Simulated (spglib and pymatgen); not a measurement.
Simulated powder pattern, Fe Kα, λ = 1.93735 Å (kinematic, ideal powder, no thermal factors, no anomalous dispersion; the 14 strongest lines at most, above 1 %, up to 2θ = 90°):

```json
[
 {"2θ (°)": "25.06", "I/Imax (%)": "15"},
 {"2θ (°)": "28.07", "I/Imax (%)": "26"},
 {"2θ (°)": "30.59", "I/Imax (%)": "17"},
 {"2θ (°)": "31.62", "I/Imax (%)": "33"},
 {"2θ (°)": "34.23", "I/Imax (%)": "60"},
 {"2θ (°)": "35.58", "I/Imax (%)": "37"},
 {"2θ (°)": "36.48", "I/Imax (%)": "100"},
 {"2θ (°)": "40.63", "I/Imax (%)": "79"},
 {"2θ (°)": "40.91", "I/Imax (%)": "36"},
 {"2θ (°)": "45.04", "I/Imax (%)": "31"},
 {"2θ (°)": "53.65", "I/Imax (%)": "26"},
 {"2θ (°)": "65.20", "I/Imax (%)": "19"},
 {"2θ (°)": "68.44", "I/Imax (%)": "39"},
 {"2θ (°)": "72.59", "I/Imax (%)": "15"}
]
```

**Question.** To which candidate does the pattern belong?
A. SrBiIO2, Cmcm (No. 63), a = 5.9501 Å, b = 13.8672 Å, c = 5.8233 Å, α = β = γ = 90.00°
B. BaHIO, Pnma (No. 62), a = 8.1353 Å, b = 4.5592 Å, c = 11.2234 Å, α = β = γ = 90.00°
C. ZnHIO4, Cc (No. 9), a = 5.4906 Å, b = 11.7705 Å, c = 6.4214 Å, α = γ = 90.00°, β = 96.09°
D. SrHIO, Pnma (No. 62), a = 7.8003 Å, b = 4.2931 Å, c = 10.8905 Å, α = β = γ = 90.00°

**Answer.** D, SrHIO, Pnma (No. 62), a = 7.8003 Å, b = 4.2931 Å, c = 10.8905 Å, α = β = γ = 90.00°

Other candidates: ZnHIO4, DFT-relaxed, Materials Project mp-1104064; BaHIO, DFT-relaxed, Materials Project mp-643384; SrBiIO2, DFT-relaxed, Materials Project mp-552547.

Coordinates from mp-643385 of the Materials Project (computed, not measured). Worked out with spglib and pymatgen to 0.01 Å.
